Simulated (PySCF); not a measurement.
Gas-phase reaction: 4 ethylsilane + C4H8 (isobutene) → 4 (CH3)3SiH

Energies from PySCF, thermal terms from the rigid-rotor harmonic-oscillator model, ideal gas at 1 bar. † marks an energy on the PBE0/def2-TZVP geometry and frequencies; other levels use their own. MP2 freezes the core. 6-31G* has spherical d functions here. All species are closed-shell singlets. B3LYP is the form with VWN-RPA correlation. MP2 isn't extrapolated to the basis-set limit.

B3LYP/6-31G* gives ΔH°(298 K) = -364 kJ.

Q: What do LDA/def2-TZVP†, B3LYP/def2-TZVP†, MP2/def2-SVP† give?

A: LDA/def2-TZVP†: -451 kJ; B3LYP/def2-TZVP†: -404 kJ; MP2/def2-SVP†: -368 kJ. For scale, ΔH°(298 K) is -364 kJ at this level, -450 kJ at ωB97M-V/def2-TZVP†, and runs from -460 to 71 kJ over the 18 levels computed († marks an energy on the PBE0/def2-TZVP geometry).
